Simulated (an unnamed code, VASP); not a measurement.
# Zr2C: VASP beside the unnamed code, part 2 of 2

Wanted: the spread between two codes on one cell, functional and k mesh. Of the first pair: The structure shown is the start of the unnamed-code relaxation below; VASP solves that cell, so the two are compared at the walk's first step.

VASP 6.6.1 and the unnamed code.

So far: Starting point; the unnamed code: relaxation, PBEsol.

## Step 3: VASP: single point, PBEsol, start cell, pair 1

Level of this step: PBEsol; plane waves and PAW (Zr_sv, C) (VASP).

The same cell, functional, mesh and smearing now go to VASP, with its own data sets.

Lines of VASP's logs that name or quote its potential files are left out.

File INCAR:

```
SYSTEM = Zr2C
PREC = Accurate
ENCUT = 520
EDIFF = 1E-06
NELM = 120
ISMEAR = -1
SIGMA = 0.05
LREAL = .FALSE.
ALGO = Normal
GGA = PS
NBANDS = 69
LASPH = .TRUE.
LORBIT = 11
LWAVE = .FALSE.
LCHARG = .FALSE.
ISIF = 2
GGA_COMPAT = .FALSE.
KPAR = 2
```

File POSCAR:

```
Zr2C
1.0
    6.6000000000      0.0000000000      0.0000000000
   -3.3000000000      5.7157680000      0.0000000000
    0.0000000000      0.0000000000     17.4000000000
Zr C
8 4
Direct
    0.3333333333      0.6666666667      0.5689655172
    0.3333333333      0.1666666667      0.5689655172
    0.8333333333      0.6666666667      0.5689655172
    0.8333333333      0.1666666667      0.5689655172
    0.0000000000      0.0000000000      0.4310344828
    0.0000000000      0.5000000000      0.4310344828
    0.5000000000      0.0000000000      0.4310344828
    0.5000000000      0.5000000000      0.4310344828
    0.1666666667      0.3333333333      0.5000000000
    0.1666666667      0.8333333333      0.5000000000
    0.6666666667      0.3333333333      0.5000000000
    0.6666666667      0.8333333333      0.5000000000
```

File KPOINTS:

```
Automatic mesh
0
Gamma
6 6 1
0 0 0
```

The projector-augmented-wave data sets are Zr_sv and C (PBE family, release 64).

Started as:

```sh
> mpirun -np 2 vasp_std
```

Numbers of over 12 decimals in the logs are rounded to 6 here.

What it wrote:

```text
[banner, memory and clock lines left out]
running    2 mpi-ranks, on    1 nodes
 distrk:  each k-point on    1 cores,    2 groups
 distr:  one band on    1 cores,    1 groups

 POSCAR found type information on POSCAR ZrC
 POSCAR found :  2 types and      12 ions
|                                                                             |
|               ----> ADVICE to this user running VASP <----                  |
|                                                                             |
|     You enforced a specific xc type in the INCAR file but a different       |
|     [... a line on the potential file left out ...]
|     I HOPE YOU KNOW WHAT YOU ARE DOING!                                     |
|                                                                             |

 LDA part: xc-table for (Slater+PW92), standard interpolation
 POSCAR, INCAR and KPOINTS ok, starting setup
 FFT: planning ... GRIDC
 FFT: planning ... GRID_SOFT
 FFT: planning ... GRID
 WAVECAR not read
 entering main loop
       N       E                     dE             d eps       ncg     rms          rms(c)
DAV:   1     0.115777826490E+04    0.11578E+04   -0.55331E+04  1174   0.138E+03
DAV:   2    -0.856770622531E+01   -0.11663E+04   -0.11358E+04  1187   0.408E+02
DAV:   3    -0.123138131780E+03   -0.11457E+03   -0.11225E+03  1335   0.101E+02
DAV:   4    -0.137713668943E+03   -0.14576E+02   -0.14371E+02  1756   0.346E+01
DAV:   5    -0.139606927593E+03   -0.18933E+01   -0.18921E+01  1412   0.799E+00    0.541E+01
DAV:   6    -0.111333274184E+03    0.28274E+02   -0.16712E+02  1081   0.368E+01    0.184E+01
DAV:   7    -0.111690060770E+03   -0.35679E+00   -0.16321E+01  1396   0.109E+01    0.842E+00
DAV:   8    -0.111649322652E+03    0.40738E-01   -0.15929E+00  1404   0.360E+00    0.272E+00
DAV:   9    -0.111635747910E+03    0.13575E-01   -0.61644E-01  1284   0.204E+00    0.115E+00
DAV:  10    -0.111631961575E+03    0.37863E-02   -0.10217E-01  1308   0.102E+00    0.267E-01
DAV:  11    -0.111635073494E+03   -0.31119E-02   -0.66323E-03  1236   0.323E-01    0.146E-01
DAV:  12    -0.111637011586E+03   -0.19381E-02   -0.16969E-03  1284   0.915E-02    0.811E-02
DAV:  13    -0.111637111686E+03   -0.10010E-03   -0.11320E-03  1356   0.974E-02    0.251E-02
DAV:  14    -0.111636805950E+03    0.30574E-03   -0.26571E-04  1324   0.381E-02    0.338E-02
DAV:  15    -0.111637282891E+03   -0.47694E-03   -0.77286E-05  1124   0.240E-02    0.923E-03
DAV:  16    -0.111637710893E+03   -0.42800E-03   -0.81319E-05  1060   0.186E-02    0.152E-02
DAV:  17    -0.111637970294E+03   -0.25940E-03   -0.38918E-05   964   0.143E-02    0.521E-03
DAV:  18    -0.111638045936E+03   -0.75642E-04   -0.48345E-06   828   0.459E-03    0.299E-03
DAV:  19    -0.111638066334E+03   -0.20398E-04   -0.21903E-06   820   0.386E-03    0.102E-03
DAV:  20    -0.111638070293E+03   -0.39595E-05   -0.23510E-07   716   0.157E-03    0.648E-04
DAV:  21    -0.111638071821E+03   -0.15276E-05   -0.13885E-07   652   0.824E-04    0.180E-04
DAV:  22    -0.111638072014E+03   -0.19289E-06   -0.34860E-08   612   0.493E-04
   1 F= -.11163807E+03 E0= -.11156373E+03  d E =-.148680E+00
```

Hardware: 2 MPI ranks of Intel Xeon Platinum 8375C at 2.90GHz (Ice Lake), shared host.

Parts of OUTCAR (step 3):

```text
ion  position               nearest neighbor table
   1  0.333  0.667  0.569-  10 2.25  12 2.25   9 2.25   6 3.06   8 3.06   7 3.06   3 3.30   3 3.30
                             4 3.30   2 3.30   2 3.30   4 3.30
   2  0.333  0.167  0.569-   9 2.25  11 2.25  10 2.25   5 3.06   7 3.06   8 3.06   4 3.30   4 3.30
                             1 3.30   1 3.30   3 3.30   3 3.30
   3  0.833  0.667  0.569-  12 2.25  10 2.25  11 2.25   8 3.06   6 3.06   5 3.06   1 3.30   1 3.30
                             4 3.30   4 3.30   2 3.30   2 3.30
   4  0.833  0.167  0.569-  11 2.25   9 2.25  12 2.25   7 3.06   5 3.06   6 3.06   2 3.30   2 3.30
                             3 3.30   3 3.30   1 3.30   1 3.30
   5  0.000  0.000  0.431-  12 2.25  10 2.25   9 2.25   2 3.06   4 3.06   3 3.06   7 3.30   7 3.30
                             6 3.30   6 3.30   8 3.30   8 3.30
   6  0.000  0.500  0.431-  11 2.25   9 2.25  10 2.25   1 3.06   3 3.06   4 3.06   8 3.30   8 3.30
                             7 3.30   5 3.30   5 3.30   7 3.30
   7  0.500  0.000  0.431-  10 2.25  12 2.25  11 2.25   4 3.06   2 3.06   1 3.06   5 3.30   5 3.30
                             6 3.30   8 3.30   8 3.30   6 3.30
   8  0.500  0.500  0.431-   9 2.25  11 2.25  12 2.25   3 3.06   1 3.06   2 3.06   6 3.30   6 3.30
                             5 3.30   7 3.30   7 3.30   5 3.30
   9  0.167  0.333  0.500-   2 2.25   8 2.25   6 2.25   4 2.25   5 2.25   1 2.25
  10  0.167  0.833  0.500-   1 2.25   7 2.25   5 2.25   3 2.25   6 2.25   2 2.25
  11  0.667  0.333  0.500-   4 2.25   6 2.25   2 2.25   8 2.25   7 2.25   3 2.25
  12  0.667  0.833  0.500-   3 2.25   5 2.25   1 2.25   7 2.25   8 2.25   4 2.25

  LATTYP: Found a hexagonal cell.
 ALAT       =     6.6000000000
 C/A-ratio  =     2.6363636364

 Subroutine GETGRP returns: Found 12 space group operations
 (whereof  6 operations were pure point group operations)

The static configuration has the point symmetry C_3v.
 The point group associated with its full space group is D_3d.

 Found      7 irreducible k-points:

   k-points           NKPTS =      7   k-points in BZ     NKDIM =      7   number of bands    NBANDS=     69

   dimension x,y,z NGX =    50 NGY =   50 NGZ =  140
   dimension x,y,z NGXF=   100 NGYF=  100 NGZF=  280

   ENCUT  =  520.0 eV  38.22 Ry    6.18 a.u.  12.27 12.27 32.35*2*pi/ulx,y,z

   NELECT =     112.0000    total number of electrons

 k-points in reciprocal lattice and weights: Automatic mesh
   0.00000000  0.00000000  0.00000000       0.028
   0.16666667  0.00000000  0.00000000       0.167
   0.33333333  0.00000000  0.00000000       0.167
   0.50000000  0.00000000  0.00000000       0.083
   0.16666667  0.16666667  0.00000000       0.167
   0.33333333  0.16666667  0.00000000       0.333
   0.33333333  0.33333333  0.00000000       0.056

 average (electrostatic) potential at core
       1 -83.2676       2 -83.2676       3 -83.2676       4 -83.2676       5 -83.2676
       6 -83.2676       7 -83.2676       8 -83.2676       9 -54.4028      10 -54.4028
      11 -54.4028      12 -54.4028

 E-fermi :  -0.0461

 k-point     1 :       0.0000    0.0000    0.0000
  band No.  band energies     occupation
    ...
     49      -2.0075      2.00000
     50      -2.0075      2.00000
     51      -2.0075      2.00000
     52      -0.9426      2.00000
     53      -0.4771      1.99964
     54       0.4265      0.00016
     55       0.4265      0.00016
     56       0.4265      0.00016
     57       0.4740      0.00006
     58       0.4740      0.00006
    ...

 k-point     2 :       0.1667    0.0000    0.0000
  band No.  band energies     occupation
    ...
     49      -1.9038      2.00000
     50      -1.8118      2.00000
     51      -1.8118      2.00000
     52      -0.7615      2.00000
     53      -0.5331      1.99988
     54       0.1468      0.04132
     55       0.2823      0.00280
     56       0.3134      0.00151
     57       0.3134      0.00151
     58       0.3571      0.00063
    ...

 k-point     3 :       0.3333    0.0000    0.0000
  band No.  band energies     occupation
    ...
     53      -0.5279      1.99987
     54      -0.3820      1.99759
     55      -0.0773      1.30184
     56      -0.0392      0.93057
     57      -0.0392      0.93057
     58       0.0247      0.39068
     59       0.1766      0.02298
     60       0.1766      0.02298
     61       0.8290      0.00000
     62       1.0833      0.00000
    ...

  Total       -3.8873368     -3.8873372      7.8041132      0.0000000      0.0000000      0.0000000
  in kB       -9.4884434     -9.4884445     19.0487450      0.0000000      0.0000000      0.0000000
  external PRESSURE =       0.0239524 kB  Pullay stress =       0.0000000 kB

  energy-cutoff  :      520.00
  volume of cell :      656.40
      direct lattice vectors                 reciprocal lattice vectors
     6.600000000  0.000000000  0.000000000     0.151515152  0.087477308  0.000000000
    -3.300000000  5.715768000  0.000000000     0.000000000  0.174954617  0.000000000
     0.000000000  0.000000000 17.400000000     0.000000000  0.000000000  0.057471264

 POSITION                                       TOTAL-FORCE (eV/Angst)
 -----------------------------------------------------------------------------------
     -0.00000      3.81051      9.90000         0.000000      0.000000      0.822615
      1.65000      0.95263      9.90000         0.000000      0.000000      0.822615
      3.30000      3.81051      9.90000         0.000000      0.000000      0.822615
      4.95000      0.95263      9.90000         0.000000      0.000000      0.822615
      0.00000      0.00000      7.50000        -0.000000     -0.000000     -0.822615
     -1.65000      2.85788      7.50000        -0.000000     -0.000000     -0.822615
      3.30000      0.00000      7.50000        -0.000000     -0.000000     -0.822615
      1.65000      2.85788      7.50000         0.000000     -0.000000     -0.822615
      0.00000      1.90526      8.70000        -0.000000      0.000000      0.000000
     -1.65000      4.76314      8.70000        -0.000000      0.000000      0.000000
      3.30000      1.90526      8.70000        -0.000000      0.000000      0.000000
      1.65000      4.76314      8.70000        -0.000000      0.000000      0.000000
 -----------------------------------------------------------------------------------
    total drift:                                0.000002     -0.000001      0.000026

  FREE ENERGIE OF THE ION-ELECTRON SYSTEM (eV)
  ---------------------------------------------------
  free  energy   TOTEN  =      -111.6380720135 eV

  energy  without entropy=     -111.4893923445  energy(sigma->0) =     -111.56373218

 total charge
# of ion       s       p       d       tot
------------------------------------------
    1        2.199   5.987   1.739   9.925
    2        2.199   5.987   1.739   9.925
    3        2.199   5.987   1.739   9.925
    4        2.199   5.987   1.739   9.925
    5        2.199   5.987   1.739   9.925
    6        2.199   5.987   1.739   9.925
    7        2.199   5.987   1.739   9.925
    8        2.199   5.987   1.739   9.925
    9        0.886   1.514   0.000   2.400
   10        0.886   1.514   0.000   2.400
   11        0.886   1.514   0.000   2.400
   12        0.886   1.514   0.000   2.400
--------------------------------------------------
tot         21.136  53.955  13.909  89.000

[... 3 further parts left out ...]
```

## Step 4: Comparison

Known differences besides the potentials themselves: the cutoff is 420 eV in the unnamed code and 520 eV in VASP; the unnamed code makes its cores anew for this functional, VASP keeps those of its PBE data sets. Total energies have different zeros and are not compared.

Forces on 7 of the 12 atoms, those with the largest forces and the largest differences (eV/Å; atoms numbered as in POSCAR):

| atom | unnamed code x, y, z | VASP x, y, z |
| --- | --- | --- |
| Zr1 | 0.000, 0.000, 0.788 | 0.000, 0.000, 0.823 |
| Zr2 | 0.000, 0.000, 0.788 | 0.000, 0.000, 0.823 |
| Zr3 | 0.000, 0.000, 0.788 | 0.000, 0.000, 0.823 |
| Zr4 | 0.000, 0.000, 0.788 | 0.000, 0.000, 0.823 |
| Zr5 | 0.000, 0.000, -0.788 | 0.000, 0.000, -0.823 |
| Zr6 | 0.000, 0.000, -0.788 | 0.000, 0.000, -0.823 |
| Zr7 | 0.000, 0.000, -0.788 | 0.000, 0.000, -0.823 |

The forces differ by 16 meV/Å r.m.s., which is 4.2 % of the r.m.s. force of 0.388 eV/Å (both taken over all components). Where the cell holds vacuum, a pressure given here is an average over it and none of the material.

## Step 5: unnamed code: relaxation, PBEsol

This run makes the geometry at which the two programs are then compared.

The structure compared here is the end of the unnamed-code relaxation.

This is the run of step 2 again, met here at its other cell.

## Step 6: VASP: single point, PBEsol, cell relaxed in part, pair 2

The same cell, functional, mesh and smearing now go to VASP, with its own data sets.

Changes to INCAR since step 3:

```diff
@@ -2,3 +2,3 @@
 PREC = Accurate
-ENCUT = 520
+ENCUT = 600
 EDIFF = 1E-06
```

File POSCAR:

```
Zr2C
1.0
    6.4707677245      0.0000000000      0.0000000000
   -3.2353838623      5.6038492314      0.0000000000
    0.0000000000      0.0000000000     17.4000000000
Zr C
8 4
Direct
    0.3333333333      0.6666666667      0.5724350932
    0.3333333333      0.1666666667      0.5724350932
    0.8333333333      0.6666666667      0.5724350932
    0.8333333333      0.1666666667      0.5724350932
    0.0000000000      0.0000000000      0.4275649068
    0.0000000000      0.5000000000      0.4275649068
    0.5000000000      0.0000000000      0.4275649068
    0.5000000000      0.5000000000      0.4275649068
    0.1666666667      0.3333333333      0.5000000000
    0.1666666667      0.8333333333      0.5000000000
    0.6666666667      0.3333333333      0.5000000000
    0.6666666667      0.8333333333      0.5000000000
```

KPOINTS is that of step 3.

Started as:

```sh
> mpirun -np 2 vasp_std
```

What it wrote:

```text
[banner, memory and clock lines left out]
running    2 mpi-ranks, on    1 nodes
[...]
[... a notice as in an earlier step ...]

 LDA part: xc-table for (Slater+PW92), standard interpolation
 POSCAR, INCAR and KPOINTS ok, starting setup
[...]
entering main loop
       N       E                     dE             d eps       ncg     rms          rms(c)
DAV:   1     0.134751073926E+04    0.13475E+04   -0.57275E+04  1086   0.155E+03
DAV:   2     0.466314053219E+01   -0.13428E+04   -0.13120E+04  1193   0.439E+02
DAV:   3    -0.122675783942E+03   -0.12734E+03   -0.12483E+03  1364   0.113E+02
DAV:   4    -0.137345807647E+03   -0.14670E+02   -0.14424E+02  1772   0.354E+01
[...]
DAV:  19    -0.111928149126E+03   -0.13750E-04   -0.93207E-07   772   0.232E-03    0.532E-04
DAV:  20    -0.111928153778E+03   -0.46515E-05   -0.18379E-07   684   0.131E-03    0.500E-04
DAV:  21    -0.111928154424E+03   -0.64635E-06   -0.38610E-08   652   0.637E-04
   1 F= -.11192815E+03 E0= -.11185828E+03  d E =-.139739E+00
```

OUTCAR, selected parts (step 6):

```text
  Total        0.1819731      0.1819731      0.1955213     -0.0000000      0.0000000     -0.0000000
  in kB        0.4620897      0.4620897      0.4964931     -0.0000000      0.0000000     -0.0000000
  external PRESSURE =       0.4735575 kB  Pullay stress =       0.0000000 kB

 POSITION                                       TOTAL-FORCE (eV/Angst)
 -----------------------------------------------------------------------------------
     -0.00000      3.73590      9.96037        -0.000000      0.000000      0.033549
      1.61769      0.93397      9.96037        -0.000000      0.000000      0.033549
      3.23538      3.73590      9.96037        -0.000000      0.000000      0.033549
      4.85308      0.93397      9.96037        -0.000000     -0.000000      0.033549
      0.00000      0.00000      7.43963         0.000000      0.000000     -0.033549
     -1.61769      2.80192      7.43963         0.000000     -0.000000     -0.033549
      3.23538      0.00000      7.43963         0.000000     -0.000000     -0.033549
      1.61769      2.80192      7.43963         0.000000     -0.000000     -0.033549
      0.00000      1.86795      8.70000        -0.000000     -0.000000      0.000000
     -1.61769      4.66987      8.70000         0.000000      0.000000      0.000000
      3.23538      1.86795      8.70000         0.000000     -0.000000      0.000000
      1.61769      4.66987      8.70000        -0.000000      0.000000      0.000000
 -----------------------------------------------------------------------------------
    total drift:                                0.000002     -0.000001     -0.000000

  FREE ENERGIE OF THE ION-ELECTRON SYSTEM (eV)
  ---------------------------------------------------
  free  energy   TOTEN  =      -111.9281544242 eV

  energy  without entropy=     -111.7884154454  energy(sigma->0) =     -111.85828493

[... 1 part as in an earlier step ...]

[... 2 further parts left out ...]
[key lines of the parts left out:]
E-fermi :   0.1501
```

## Step 7: Comparison

What differs besides the data sets and the points named for the pairs above, as far as they apply: the cutoff is 420 eV in the unnamed code and 600 eV in VASP; the unnamed code's pressure holds a Pulay correction, VASP's none. Total energies have different zeros and are not compared.

The two programs side by side:

| quantity | unnamed code | VASP | difference |
| --- | --- | --- | --- |
| pressure (GPa) | -0.01 | 0.05 | -0.06 |

The largest component of a force difference here is 33 meV/Å. Where the cell holds vacuum, a pressure given here is an average over it and none of the material.

## Step 8: Results

```
r.m.s. force difference (single point, PBEsol, start cell, pair 1)           : 4.2 % of the r.m.s. force
r.m.s. force difference (single point, PBEsol, cell relaxed in part, pair 2) : 16 meV/Å
```

The r.m.s. force difference is 4.2 % of the r.m.s. force (single point, PBEsol, start cell, pair 1), beyond the 3 % picked in this series as the mark of a large difference. What causes the difference of the single point, PBEsol, start cell, pair 1 pair stays open here. What causes the difference of the single point, PBEsol, cell relaxed in part, pair 2 pair stays open here. How closely two codes agree says nothing of how well the functional describes the real material.

[Lines on the potential files, build, host, timing and source positions are cut from VASP's logs without a mark.]

[Logs are printed without paths, hosts, clocks, repeated set-up lines and the standing remarks that a program may print on its own settings, such as how far it seeks lower states.]

[Hosts, paths, dates, database ids (printed as entryN), source tags and the programs' standing remarks are cut or masked in the printed files.]

[VASP runs that did not converge can be left out without a line of their own.]
